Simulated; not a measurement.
## GeN (built on the sites of a database entry of GeP): following an unstable mode

Aim: this structure of GeN (built on the sites of a database entry of GeP) is to be tested for unstable modes, and one is followed downhill.

Calculated with an electronic-structure code; DFT PBEsol, scalar-relativistic, plane waves, PAW.

The structure was built from a prototype and need not be the compound's stable phase.

## (1) The structure

The structure is cubic, space group F-43m (No. 216). Conventional cell: a = 4.727 Å, b = 4.727 Å, c = 4.727 Å, α = 90.00°, β = 90.00°, γ = 90.00°. Ge has 4 N at 2.05 Å nearest. Nearest to N lie 4 Ge at 2.05 Å. Farther neighbours and most contacts between anions are not listed.

## (2) Response at finite wavevector

The cell comes from relaxations at this level that are not shown. Stability and thermal properties need the whole zone. Linear response on a 4×4×4 q mesh gives force constants as far as a supercell of that size would.

The input, input.yaml:

```yaml
crystal:
  lattice:
    - [0.0, 2.3633615589, 2.3633615589]
    - [2.3633615589, 0.0, 2.3633615589]
    - [2.3633615589, 2.3633615589, 0.0]
  atoms:
    - { symbol: Ge, position: [0.0, 0.0, 0.0] }
    - { symbol: "N", position: [0.75, 0.75, 0.75] }
kpoints:
  mp_grid: { grid: [16, 16, 16] }
hamiltonian:
  xc: pbesol
scf:
  occupations: { method: methfessel_paxton, width: 0.15 }
output:
  eigenvalues: true
phonons:
  method: dfpt
  qmesh: [4, 4, 4]
  temperatures: { t_max: 1000, t_step: 50 }
  qpath:
    path:
      - [[0.0, 0.0, 0.0], [-0.5, -0.5, 0.0], [-0.375, -0.375, 0.25]]
      - [[-0.375, 0.0, 0.375], [0.0, 0.0, 0.0], [0.0, 0.0, 0.5], [-0.5, -0.25, 0.25], [-0.5, -0.5, 0.0]]
    npoints: 10
```

Launch:

```
$ dft run input.yaml --threads 4 --pin off --max-ram 7168MiB --backend cpu --events-out ev --progress --plain --runs-dir out
```

Numbers of over 12 decimals in the logs are rounded to 6 here.

The log of the run:

```text
Engine: dft, aarch64-unknown-linux-gnu
Pseudopotentials: kind: paw
Pseudopotential: Ge, paw, valence charge 14, recommended cutoff 420 eV (normal), Ge.paw
Pseudopotential: N, paw, valence charge 5, recommended cutoff 420 eV (normal), N.paw
Functional definition: PBEsol
  exchange = pbesol_x
  correlation = pbesol_c
Crystal: 2 atoms, lattice volume = 26.401 Å³
Basis set: ecut = 420 eV, 531 PW (Γ), exchange–correlation on 48×48×48 points (8 copies of the dense FFT grid, shifted against one another)
Bands: 14, of which v1, the nominal top of the filled ones, is band 10 counted from 1 (9 counted from 0)
Symmetry: 24 space group operations
k-points: 145 of 4096 (time reversal used)
Non-local potential: Ge, projectors of the file, l = 0: 2, l = 1: 2, l = 2: 3, l = 3: 1
Non-local potential: N, projectors of the file, l = 0: 2, l = 1: 2, l = 2: 1
PAW form: soft (Blöchl's): semilocal exchange-correlation on the pseudo side does not see the compensation charge
PAW frozen core: Ge, regenerated for the run's functional, and the local potential with it (the file was generated under x = pbe(κ = 0.804, μ = 0.219515), c = pbe(β = 0.066725))
PAW frozen core: N, regenerated for the run's functional, and the local potential with it (the file was generated under x = pbe(κ = 0.804, μ = 0.219515), c = pbe(β = 0.066725))
PAW one-centre angular grid: Ge, 590 points (default); XC on 64 Gauss nodes
PAW one-centre angular grid: N, 110 points (default); XC on 64 Gauss nodes
Initial density: superposition of atomic densities (neutral atoms: chi_scale 0, normalization atom), corrected by the library's trained network
Initial wavefunctions: pseudopotential atomic-orbital guess
Functional: x = pbesol(κ = 0.804, μ = 0.123457), c = pbesol(β = 0.046)
SCF iter   1: F=—  HF=-4631.018025 eV  |F-HF|=—  |Δ(HF+E_count)|=         —  Δρ=2.17e-2  dr2=1.54e-1  ethr=1.77e-3  ⟨swp⟩=5.0  Hψ=10556  notcnv=0
preconditioner: auto → none  [metal: Δε(μ)=0.003 eV  Ē_g=22.677 eV  σ=0.150 eV  W_gap=0.01  n_scr=8 (ndim 8)  ℏωp=31.5 eV  f_vac=0.006  D(μ)=1.65/eV (n_scr^D=14)  sad-step TF]
SCF iter   2: F=—  HF=-4630.998598 eV  |F-HF|=—  |Δ(HF+E_count)|=   1.94e-2  S|Δr|=    0.00e0  Δρ=1.47e-2  dr2=7.56e-2  ethr=8.11e-4  ⟨swp⟩=1.0  Hψ=3190  notcnv=0
SCF iter   3: F=—  HF=-4630.981427 eV  |F-HF|=—  |Δ(HF+E_count)|=   1.72e-2  S|Δr|=    0.00e0  Δρ=1.68e-3  dr2=3.75e-4  ethr=3.98e-4  ⟨swp⟩=2.2  Hψ=2902  notcnv=0
SCF iter   4: F=—  HF=-4630.980951 eV  |F-HF|=—  |Δ(HF+E_count)|=   4.75e-4  S|Δr|=    0.00e0  Δρ=5.95e-4  dr2=4.32e-5  ethr=1.98e-6  ⟨swp⟩=2.0  Hψ=3412  notcnv=0
SCF iter   5: F=—  HF=-4630.980942 eV  |F-HF|=—  |Δ(HF+E_count)|=   9.02e-6  S|Δr|=    0.00e0  Δρ=9.23e-5  dr2=8.28e-7  ethr=2.28e-7  ⟨swp⟩=2.0  Hψ=3348  notcnv=0
SCF iter   6: F=—  HF=-4630.980944 eV  |F-HF|=—  |Δ(HF+E_count)|=   1.69e-6  S|Δr|=    0.00e0  Δρ=1.60e-5  dr2=2.34e-8  ethr=4.36e-9  ⟨swp⟩=2.7  Hψ=2780  notcnv=0  defer=4
SCF iter   7: F=—  HF=-4630.980944 eV  |F-HF|=—  |Δ(HF+E_count)|=   3.01e-8  S|Δr|=    0.00e0  Δρ=1.11e-6  dr2=1.53e-10  ethr=1.23e-10  ⟨swp⟩=2.1  Hψ=2529  notcnv=0  defer=4
SCF iter   8: F=-4630.980944 eV  HF=-4630.980944 eV  |F-HF|=1.82e-12  |Δ(HF+E_count)|=  1.81e-10  S|Δr|=    0.00e0  Δρ=4.52e-8  dr2=2.00e-13  ethr=1.00e-12  ⟨swp⟩=5.5  Hψ=7786  notcnv=0
SCF 1 converged in 8 iterations: F = -4630.980944 eV  dr2 = 2.00e-13
  greatest PAW one-centre occupation: 0.999 electrons in one spin orbital (limit 2), on the Ge atom at site 0 (counted from 0), in its partial waves of l = 2
phonons: the bands overlap, so this run is a metal and interpolates without the dipole-dipole term. If the crystal is really an insulator or semiconductor, its LO-TO splitting is missing
NSCF: frozen V_eff on 145 k-points
NSCF: frozen V_eff on 349 k-points
DFPT response loops at q = (0, 0, 0) (fractional): preconditioner auto → Kerker (q_TF=auto, 2.583 Å⁻¹) (partly filled bands, converged f_vac=0.002); β = 1.00, the filter's whole step (`scf.mixing.beta` (0.50) is not read by the response loops under this deck's `scf.mixing.preconditioner`; to damp them name `kerker` or `kerker_dos`, under which they read `scf.mixing.beta`, and type it under 1.00, their step now; both keys bind the ground state too); Broyden in place of MSR1
NSCF: frozen V_eff on 4352 k-points
DFPT response loops at q = (0, 0, 0.25) (fractional): mixed as the last ones told, above
NSCF: frozen V_eff on 2196 k-points
DFPT response loops at q = (0, 0, -0.5) (fractional): mixed as the last ones told, above
NSCF: frozen V_eff on 2320 k-points
DFPT response loops at q = (0, 0.25, 0.25) (fractional): mixed as the last ones told, above
NSCF: frozen V_eff on 8192 k-points
DFPT response loops at q = (0, 0.25, -0.5) (fractional): mixed as the last ones told, above
NSCF: frozen V_eff on 4352 k-points
DFPT response loops at q = (0, 0.25, -0.25) (fractional): mixed as the last ones told, above
NSCF: frozen V_eff on 1242 k-points
DFPT response loops at q = (0, -0.5, -0.5) (fractional): mixed as the last ones told, above
NSCF: frozen V_eff on 2320 k-points
DFPT response loops at q = (0.25, -0.5, -0.25) (fractional): mixed as the last ones told, above
SCF converged after 8 iterations
Stability not checked: this state was not tested for a lower state beside it, because cold or Methfessel-Paxton smearing, or corrected tetrahedra, fill the levels in a way that the test cannot read (fill_not_monotonic; see scf.lower_state_search)
Free energy (F): -4630.980944 eV
Harris-Foulkes:  -4630.980944 eV  (|F-HF|=1.82e-12)
Internal energy: -4630.978694 eV  (E = F + TS)
E sigma→0 (E₀):  -4630.980382 eV
Entropy (-TS):   -0.002250 eV (-1.125 meV/atom)
Fermi energy:    11.446550 eV
--- Per-component energies (eV) ---
  E_band       = -120.913731
  E_kinetic    = 238.462865
  E_local      = -2421.545259  (includes V_loc(G=0)·N_el)
  E_nonlocal   = 467.123596
  E_hartree    = 1033.117115
  E_xc         = -133.779201
  E_vxc        = -139.822162  (∫ρ·V_xc dr)
  E_paw        = -2100.885192  (= ΣΔE_a)
  E_vpaw       = -331.367474  (= ΣTr[D̂ρ^β])
  E_aug_tail   = 0.000466  (compensation charges beyond the density's cutoff)
  E_ewald      = -1714.419118
  E_core_change = 0.946035  (= ΣΔE_core)
  E_smearing   = -0.002250  (= −TS)
  E_closure    = 0.000000  (closes the sum)
  Σ components = -4630.980944   (vs F -4630.980944, Δ=0.00e0)
--- Band table (eV; the first three rows and the last of 145) ---
  k-point 0: bands = [... 6 lower, 7.5069, 7.5462, 7.5462, 7.5462, 15.3372, 15.3372, 15.3372, 21.4200]
  k-point 1: bands = [... 6 lower, 6.5351, 7.5054, 7.5054, 8.4097, 15.1774, 15.4024, 15.4024, 21.7712]
  k-point 2: bands = [... 6 lower, 5.4714, 7.3933, 7.3933, 9.1378, 14.8622, 15.5707, 15.5707, 22.4516]
  k-point 144: bands = [... 6 lower, 1.0657, 4.2599, 4.3679, 13.2416, 13.4685, 15.5869, 18.0852, 19.6318]
--- Phonons (Γ-DFPT): 2 representative perturbations + reference (Σ response iterations 7) ---
  ASR residual: 6.823e-6 → 0.000e0 eV/Å²; symmetrization residual: 1.757e-6 eV/Å²
  ASR residual per site (eV/Å²): 6.82e-6 4.71e-6
  Γ frequencies (cm⁻¹): 0.00 0.00 0.00 339.78 339.78 339.78
--- Phonons (arbitrary-q DFPT): 8 irreducible q on the 4×4×4 mesh ---
  q = [0.0000, 0.0000, 0.0000] (star 1, of the zone-centre solve; hermiticity 7.05e-7, symmetrization 3.31e-13): -0.00 -0.00 0.00 339.78 339.78 339.78
  q = [0.0000, 0.0000, 0.2500] (star 8, 2 solved perturbations on 2176 of 4096 k-point pairs; hermiticity 3.44e-7, symmetrization 4.96e-13): -230.97 36.12 36.12 209.71 362.99 362.99
  q = [0.0000, 0.0000, -0.5000] (star 4, 2 solved perturbations on 1098 of 4096 k-point pairs; hermiticity 1.87e-5, symmetrization 5.85e-6): -388.35 53.31 53.31 204.98 352.70 352.70
  q = [0.0000, 0.2500, 0.2500] (star 6, 4 solved perturbations in 3616 linear systems a pass and spin channel, the states on 1160 of 4096 k-point pairs; hermiticity 4.21e-7, symmetrization 3.79e-13): -134.96 -80.75 -80.75 146.76 321.34 321.34
  q = [0.0000, 0.2500, -0.5000] (star 24, 4 solved perturbations in 12544 linear systems a pass and spin channel, the states on 4096 of 4096 k-point pairs; hermiticity 3.59e-7, symmetrization 1.45e-8): -323.18 -155.93 -54.41 199.45 259.04 292.23
  q = [0.0000, 0.2500, -0.2500] (star 12, 4 solved perturbations in 6672 linear systems a pass and spin channel, the states on 2176 of 4096 k-point pairs; hermiticity 2.78e-7, symmetrization 1.06e-13): -345.56 -187.29 -61.99 203.36 235.41 343.74
  q = [0.0000, -0.5000, -0.5000] (star 3, 4 solved perturbations in 1940 linear systems a pass and spin channel, the states on 621 of 4096 k-point pairs; hermiticity 4.29e-7, symmetrization 2.96e-8): -131.04 110.37 110.37 178.01 285.42 285.42
  q = [0.2500, -0.5000, -0.2500] (star 6, 4 solved perturbations in 3498 linear systems a pass and spin channel, the states on 1160 of 4096 k-point pairs; hermiticity 3.07e-5, symmetrization 7.65e-6): -381.15 -196.79 -123.51 227.40 228.67 235.79
  sum rule: each row above includes the acoustic sum rule's correction from the zone centre's row sums; it moved no ω² by more than (0.30 cm⁻¹)²
  mesh force constants: q→R imaginary residual 3.49e-18; ASR residual 6.823e-6 → 0.000e0 eV/Å²; symmetrization residual 4.441e-15 eV/Å²
  interpolated dispersion: 62 rows × 6 modes
  density of states and harmonic sums: on the 24×24×24 q-mesh, interpolated from the force constants of a 4×4×4 supercell (no non-analytic term)
  largest difference from the sums on the solved wave vectors: F 3.67e-2 eV, S 5.42e-5 and C_V 1.75e-5 eV/K
  zero-point energy: 0.049773 eV/cell   skipped modes (ω ≤ 0): 1088, of them read as no rigid motion or as one in doubt: 1085 (2.734e0 modes/cell left out, lowest -391.58 cm⁻¹)   left out of the sums: 4.56e-1 of the cell's modes: C_V's classical limit lies that fraction below 3 k_B per atom; for a crystal, a wire or a layer, F and S can be off by more, and a phonons.interpolated_qmesh denser along its periods is the remedy for the sampling
```

Elapsed: 5.2 min, on 4 threads of Arm Neoverse V1, shared host; peak memory 3.7 GiB.

Numbers from this step:

| Property | Result |
| --- | --- |
| volume per atom | 13.20 Å³ |
| gap on the k-mesh | 0 eV |
| sum-rule residual before enforcement | 6.82e-6 eV/Å² |
| lowest frequency on the path | -389.8 cm⁻¹ |
| point group | -43m |
| highest frequency on the path or at a solved wavevector | 367.3 cm⁻¹ |
| highest optical mode at the zone centre (no LO-TO term) | 339.8 cm⁻¹ |
| lowest optical zone-centre mode | 339.8 cm⁻¹ |
| lowest mode on the q mesh (acoustic modes at Γ apart) | -388.4 cm⁻¹ |

Frequencies (cm⁻¹) solved at each irreducible wavevector; negative means imaginary. Frequencies by wavevector, by row:

```
q in reciprocal lattice units  star  mode 1  mode 2  mode 3  mode 4  mode 5  mode 6
                        0 0 0     1       0       0       0   339.8   339.8   339.8
                     0 0 0.25     8    -231    36.1    36.1   209.7     363     363
                     0 0 -0.5     4  -388.4    53.3    53.3     205   352.7   352.7
                  0 0.25 0.25     6    -135   -80.8   -80.8   146.8   321.3   321.3
                  0 0.25 -0.5    24  -323.2  -155.9   -54.4   199.4     259   292.2
                 0 0.25 -0.25    12  -345.6  -187.3     -62   203.4   235.4   343.7
                  0 -0.5 -0.5     3    -131   110.4   110.4     178   285.4   285.4
              0.25 -0.5 -0.25     6  -381.1  -196.8  -123.5   227.4   228.7   235.8
```

Interpolated from a 4×4×4 q mesh. The phonon branches at the labelled points (cm⁻¹):

```
    point  branch 1  branch 2  branch 3  branch 4  branch 5  branch 6
        Γ         0         0         0       340       340       340
  halfway      -135       -81       -81       147       321       321
        X      -131       110       110       178       285       285
  halfway      -225       -67        87       202       261       279
        U      -350      -170       -43       220       228       279
jump to K      -350      -170       -43       220       228       279
  halfway      -236      -141       -32       197       280       367
        Γ         0         0         0       340       340       340
  halfway      -231        36        36       210       363       363
        L      -388        53        53       205       353       353
  halfway      -374      -171       -85       209       252       302
        W      -381      -197      -124       227       229       236
  halfway      -279      -123        32       212       252       261
        X      -131       110       110       178       285       285
```

The phonon branches as a text plot (rows in cm⁻¹):

```
    352 |****                ***********************
    320 | *  ****           *    *   *  *          ***
    288 |  *     ***********    *   *    *          * **       **
    257 |              **      *  **      *          ** **  ***
    225 |   *           *******            **          *******
    194 |    **       **    ******           ***********      ***
    162 |      * *****
    131 |       *
     99 |           ****                                       **
     68 |         **    *                      ***            **
     36 |                                  ****   **
      5 |***             *       **********
    -27 | ***                   *   **  *           *
    -59 |   ***  *     *  ** ***  ***    *         * *       *
    -90 |    ****           *     **      *         * **    * *
   -122 |      *    **  *        *                      ****
   -153 |       ****  *  *      **         *         *       * **
   -185 |                 ** ***                      *******
   -216 |              *    *               *
   -248 |                       *                             *
   -279 |               *                    *
   -311 |                      *                             *
   -342 |                **                   *             *
   -374 |                  ****                *************
         Γ           X  U|K            Γ         L        W     X
```

Symmetry leaves 8 wavevectors to solve. The lowest mode among them, the acoustic zeros apart, lies at q = (0, 0, -0.5) and is imaginary, 388.4i cm⁻¹, so the energy falls along it.

## (3) The mode frozen in, largest atomic shift 0 Å

The mode followed lies at q = (0.25, -0.5, -0.25) with frequency 381.1i cm⁻¹, one of the unstable modes though not the softest. At small amplitude the distorted cell has space group no. 121 by a symmetry search on the positions. The undistorted cell that holds it gives the zero of energy on the same k mesh.

System of this step: GeN (built on the sites of a database entry of GeP). It takes space group F-43m (No. 216, cubic). The conventional cell has a = 4.727 Å, b = 4.727 Å, c = 4.727 Å, α = 90.00°, β = 90.00°, γ = 90.00°. Nearest to Ge lie 4 N at 2.05 Å. Nearest to N lie 4 Ge at 2.05 Å. Farther neighbours and most contacts between anions are not listed.

The input, input.yaml:

```yaml
crystal:
  lattice:
    - [0.0, 0.0, -4.7267231179]
    - [4.7267231179, 0.0, 0.0]
    - [2.3633615589, -4.7267231179, -2.3633615589]
  atoms:
    - { symbol: Ge, position: [0.5, 0.5, 0.0] }
    - { symbol: Ge, position: [0.0, 0.0, 0.0] }
    - { symbol: Ge, position: [0.25, 0.75, 0.5] }
    - { symbol: Ge, position: [0.75, 0.25, 0.5] }
    - { symbol: "N", position: [0.375, 0.375, 0.75] }
    - { symbol: "N", position: [0.875, 0.875, 0.75] }
    - { symbol: "N", position: [0.125, 0.625, 0.25] }
    - { symbol: "N", position: [0.625, 0.125, 0.25] }
kpoints:
  mp_grid: { grid: [8, 8, 8] }
hamiltonian:
  xc: pbesol
scf:
  occupations: { method: methfessel_paxton, width: 0.15 }
output:
  forces: true
  stress: true
  eigenvalues: true
```

The log of the run:

```text
[...]
Crystal: 8 atoms, lattice volume = 105.604 Å³
Basis set: ecut = 420 eV, 2087 PW (Γ), exchange–correlation on 64×64×80 points (8 copies of the dense FFT grid, shifted against one another)
Bands: 46, of which v1, the nominal top of the filled ones, is band 38 counted from 1 (37 counted from 0)
Symmetry: 32 space group operations
[...]
k-points: 59 of 512 (time reversal used)
[...]
k-point 0: bands = [... 34 lower, 7.5415, 7.5426, 7.5426, 10.2305, 11.9371, 13.2393, 13.2393, 13.4653, ... 4 higher]
  k-point 1: bands = [... 34 lower, 7.4189, 7.4189, 8.6080, 10.3565, 11.9706, 12.5375, 12.5375, 13.2342, ... 4 higher]
  k-point 2: bands = [... 34 lower, 7.0900, 7.0900, 9.6473, 10.7105, 11.4317, 11.4317, 12.0369, 12.6920, ... 4 higher]
  k-point 58: bands = [... 34 lower, 6.6369, 6.6369, 10.9305, 10.9305, 10.9305, 10.9305, 14.6843, 14.6843, ... 4 higher]
[key lines of the parts left out:]
SCF converged after 8 iterations
Free energy (F): -18523.916723 eV
Fermi energy:    11.451221 eV
P = ⅓ Tr σ = -0.1937 GPa (-1.937 kbar)
```

It took 7.4 s on 4 threads; peak memory 0.5 GiB; 29 s of CPU time.

This step gave:

```
pressure                         : -0.1937 GPa
energy from the undistorted cell : 0 meV/atom
```

The run ends at a pressure of -0.19 GPa.

## (4) The mode frozen in, largest atomic shift 0.22 Å

The atoms are moved along the unstable eigenvector, the largest shift by 0.22 Å, with the cell fixed.

input.yaml, the sections that differ from step 3:

```yaml
crystal:
  lattice:
    - [0.0, 0.0, -4.7267231179]
    - [4.7267231179, 0.0, 0.0]
    - [2.3633615589, -4.7267231179, -2.3633615589]
  atoms:
    - { symbol: Ge, position: [0.5, 0.5, 0.0] }
    - { symbol: Ge, position: [0.0, 0.0, 0.0] }
    - { symbol: Ge, position: [0.25, 0.75, 0.5] }
    - { symbol: Ge, position: [0.75, 0.25, 0.5] }
    - { symbol: "N", position: [0.4079114881, 0.3420885119, 0.75] }
    - { symbol: "N", position: [0.8420885119, 0.9079114881, 0.75] }
    - { symbol: "N", position: [0.0920885119, 0.5920885119, 0.25] }
    - { symbol: "N", position: [0.6579114881, 0.1579114881, 0.25] }
# kpoints, hamiltonian, scf, output: as in step 3
```

The log of the run:

```text
[...]
Crystal: 8 atoms, lattice volume = 105.604 Å³
Basis set: ecut = 420 eV, 2087 PW (Γ), exchange–correlation on 64×64×80 points (8 copies of the dense FFT grid, shifted against one another)
Bands: 46, of which v1, the nominal top of the filled ones, is band 38 counted from 1 (37 counted from 0)
Symmetry: 8 space group operations
[...]
k-points: 59 of 512 (time reversal used)
[...]
k-point 0: bands = [... 34 lower, 7.6306, 7.6306, 7.6717, 10.1293, 10.7806, 13.0934, 13.0934, 13.2803, ... 4 higher]
  k-point 1: bands = [... 34 lower, 7.4994, 7.4994, 8.6159, 10.2672, 10.8061, 12.5526, 12.5526, 13.0634, ... 4 higher]
  k-point 2: bands = [... 34 lower, 7.1738, 7.1738, 9.4698, 10.6344, 10.9273, 11.5791, 11.5791, 12.5456, ... 4 higher]
  k-point 58: bands = [... 34 lower, 7.0565, 7.0565, 9.6895, 10.9307, 10.9307, 11.9228, 14.0686, 14.3422, ... 4 higher]
[key lines of the parts left out:]
SCF converged after 9 iterations
Free energy (F): -18524.128117 eV
Fermi energy:    11.196953 eV
P = ⅓ Tr σ = 1.4635 GPa (14.635 kbar)
```

Elapsed: 7.7 s, on 4 threads; peak memory 0.5 GiB; 30 s of CPU time.

Numbers from this step:

```yaml
pressure: 1.463 GPa
energy_from_the_undistorted_cell: -26.84 meV/atom
```

The energy, extrapolated to zero smearing, is -26.84 meV/atom against the undistorted cell.

The run ends at a pressure of 1.46 GPa, with forces up to 1.2 eV/Å.

(Continued in part 2 of 3.)

[Logs are printed without paths, hosts, clocks, repeated set-up lines and the standing remarks that a program may print on its own settings, such as how far it seeks lower states.]

[Hosts, paths, dates, database ids (printed as entryN), source tags and the programs' standing remarks are cut or masked in the printed files.]
